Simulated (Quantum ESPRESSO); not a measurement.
A self-consistent single point of a sheet of PtSe2 (3 atoms in the cell) with Quantum ESPRESSO.

Method: Wu-Cohen GGA, SSSP 1.1.2 efficiency (PBE) pseudopotentials (plane waves; Quantum ESPRESSO).

```
PtSe2
1.0
    3.66767     0.00000     0.00000
   -1.83384     3.17630     0.00000
    0.00000     0.00000    16.98204
Pt Se
1 2
Direct
  0.98666   0.01475   0.50323
  0.36164   0.67708   0.58400
  0.65169   0.30817   0.41277
```

Reference input (self-consistent single point, DFT, PBE, plane waves, SSSP 1.1.2 efficiency (PBE) pseudopotentials): ecutwfc = 40 Ry; ecutrho = 320 Ry; occupations = smearing; smearing = marzari-vanderbilt; degauss = 0.019992 Ry; potentials = {Pt: pt_pbe_v1.4.uspp.F.UPF, Se: Se_pbe_v1.uspp.F.UPF}; K_POINTS = automatic 8 8 1 0 0 0; conv_thr = 1e-11 Ry; mixing_beta = 0.2. This run's input differs from it in these lines:

```diff
@@ -16,2 +16,3 @@
   degauss = 0.019992
+  input_dft = 'wc'
 /
```

Log, with long lists cut:

```
     Self-consistent Calculation

     iteration #  1     ecut=    40.00 Ry     beta= 0.20

     negative rho (up, down):  1.816E-01 0.000E+00

     WARNING: integrated charge=    28.00036000, expected=    28.00000000

     total energy              =    -297.28588185 Ry
     estimated scf accuracy    <       2.07558638 Ry

     iteration #  2     ecut=    40.00 Ry     beta= 0.20
     Minimization algorithm failed to find Fermi energy: reverting to bisection
     Possible cause: smearing is larger than the electronic band-gap.

     negative rho (up, down):  1.801E-01 0.000E+00

   [... lines left out ...]

     iteration # 15     ecut=    40.00 Ry     beta= 0.20
     Minimization algorithm failed to find Fermi energy: reverting to bisection
     Possible cause: smearing is larger than the electronic band-gap.

     negative rho (up, down):  1.753E-01 0.000E+00

     total energy              =    -297.53788854 Ry
     estimated scf accuracy    <          1.8E-10 Ry

     iteration # 16     ecut=    40.00 Ry     beta= 0.20
     Minimization algorithm failed to find Fermi energy: reverting to bisection
     Possible cause: smearing is larger than the electronic band-gap.

     negative rho (up, down):  1.753E-01 0.000E+00
     End of self-consistent calculation

     the Fermi energy is    -0.2865 ev

!    total energy              =    -297.53788872 Ry
     estimated scf accuracy    <          5.8E-12 Ry
     smearing contrib. (-TS)   =       0.00155108 Ry
     internal energy E=F+TS    =    -297.53943980 Ry

     convergence has been achieved in  16 iterations

     negative rho (up, down):  1.753E-01 0.000E+00

     Forces acting on atoms (cartesian axes, Ry/au):

     atom    1 type  1   force =     0.06180120   -0.02206660   -0.04399240
     atom    2 type  2   force =    -0.04516343   -0.00135364   -0.02385031
     atom    3 type  2   force =    -0.01663778    0.02342025    0.06784271

     Total force =     0.119499     Total SCF correction =     0.000005

     negative rho (up, down):  1.753E-01 0.000E+00
          total   stress  (Ry/bohr**3)                   (kbar)     P=      -19.65
  -0.00007479   0.00003415  -0.00005141          -11.00        5.02       -7.56
   0.00003415  -0.00012561  -0.00005350            5.02      -18.48       -7.87
  -0.00005141  -0.00005350  -0.00020024           -7.56       -7.87      -29.46

   JOB DONE.
```

The run converged in 16 iterations. Against the reference run the largest force goes from 2.071 to 2.031 eV/Å. The full log also holds: “WARNING: integrated charge=    28.00036000, expected=    28.00000000”. The full log also holds: “WARNING: integrated charge=    28.00029137, expected=    28.00000000”.

The starting cell was generated: these elements placed on a structure prototype, without a prior relaxation; it need not be a known phase or ordering of this composition. Its atoms were displaced at random. Spin polarisation is off. Forces in this geometry exceed 1 eV/Å.

Cost on one core of a shared machine: roughly 3 min.
